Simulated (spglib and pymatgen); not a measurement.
SrCu$_{2}$Te$_{2}$(ClO$_{3}$)$_{2}$ in P2₁

Space group P2₁ (No. 4); a = 7.303 Å, b = 7.374 Å, c = 8.384 Å, α = 90.00°, β = 96.73°, γ = 90.00°

```csv
atom,site,symmetry,x,y,z
Sr,2a,1,0.3743,0.4537,0.4401
Cu,2a,1,0.1807,0.4437,0.9150
Cu,2a,1,0.1394,0.9617,0.4132
Te,2a,1,0.3687,0.0958,0.1152
Te,2a,1,0.8515,0.3211,0.2672
Cl,2a,1,0.3995,0.2039,0.7316
Cl,2a,1,0.0474,0.7282,0.1163
O,2a,1,0.0378,0.4016,0.4353
O,2a,1,0.7021,0.2936,0.4422
O,2a,1,0.9620,0.0830,0.2569
O,2a,1,0.3591,0.0787,0.3421
O,2a,1,0.3084,0.3467,0.1150
O,2a,1,0.6293,0.1307,0.1240
```

Task: Expand the sites to the full conventional cell.

Result: 26 atoms, in fractional coordinates:

| atom | x | y | z |
|---|---|---|---|
| Sr | 0.3743 | 0.4537 | 0.4401 |
| Sr | 0.6257 | 0.9537 | 0.5599 |
| Cu | 0.1807 | 0.4437 | 0.9150 |
| Cu | 0.8193 | 0.9437 | 0.0850 |
| Cu | 0.1394 | 0.9617 | 0.4132 |
| Cu | 0.8606 | 0.4617 | 0.5868 |
| Te | 0.3687 | 0.0958 | 0.1152 |
| Te | 0.6313 | 0.5958 | 0.8848 |
| Te | 0.1485 | 0.8211 | 0.7328 |
| Te | 0.8515 | 0.3211 | 0.2672 |
| Cl | 0.3995 | 0.2039 | 0.7316 |
| Cl | 0.6005 | 0.7039 | 0.2684 |
| Cl | 0.0474 | 0.7282 | 0.1163 |
| Cl | 0.9526 | 0.2282 | 0.8837 |
| O | 0.0378 | 0.4016 | 0.4353 |
| O | 0.9622 | 0.9016 | 0.5647 |
| O | 0.2979 | 0.7936 | 0.5578 |
| O | 0.7021 | 0.2936 | 0.4422 |
| O | 0.0380 | 0.5830 | 0.7431 |
| O | 0.9620 | 0.0830 | 0.2569 |
| O | 0.3591 | 0.0787 | 0.3421 |
| O | 0.6409 | 0.5787 | 0.6579 |
| O | 0.3084 | 0.3467 | 0.1150 |
| O | 0.6916 | 0.8467 | 0.8850 |
| O | 0.3707 | 0.6307 | 0.8760 |
| O | 0.6293 | 0.1307 | 0.1240 |

The structure is the DFT-relaxed one (GGA, GGA+U or r2SCAN) of Materials Project entry mp-556868. Analysis: spglib and pymatgen, 0.01 Å.
